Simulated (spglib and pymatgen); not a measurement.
## InCuSnSe4: one structure

Given:

```yaml
crystal:
  lattice:
    - [-2.95012, 2.95012, 5.74088]
    - [2.95012, -2.95012, 5.74088]
    - [2.95012, 2.95012, -5.74088]
  atoms:
    - { symbol: In, position: [0.75000, 0.25000, 0.50000] }
    - { symbol: Cu, position: [0.25000, 0.75000, 0.50000] }
    - { symbol: Sn, position: [0.50000, 0.50000, 0.00000] }
    - { symbol: Se, position: [0.62133, 0.65278, 0.52093] }
    - { symbol: Se, position: [0.34722, 0.86815, 0.96855] }
    - { symbol: Se, position: [0.13185, 0.10040, 0.47907] }
    - { symbol: Se, position: [0.89960, 0.37867, 0.03145] }
```

Question: Reduce this cell to its standard setting and name the space group.

Answer: Tetragonal, point group -4, Pearson symbol tI14; the primitive cell holds 7 atoms. Sites, in one of the equivalent choices of origin:

Space group I-4 (No. 82); a = b = 5.9002 Å, c = 11.4818 Å, α = β = γ = 90.00°

```json
[
 {"atom": "In", "site": "2c", "symmetry": "-4..", "x": "0.0000", "y": "0.5000", "z": "0.2500"},
 {"atom": "Cu", "site": "2d", "symmetry": "-4..", "x": "0.5000", "y": "0.0000", "z": "0.2500"},
 {"atom": "Sn", "site": "2b", "symmetry": "-4..", "x": "0.0000", "y": "0.0000", "z": "0.5000"},
 {"atom": "Se", "site": "8g", "symmetry": "1", "x": "0.2762", "y": "0.2447", "z": "0.3766"}
]
```

The structure is the DFT-relaxed one (GGA, GGA+U or r2SCAN) of Materials Project entry mp-1224129. Worked out with spglib and pymatgen to 0.01 Å.
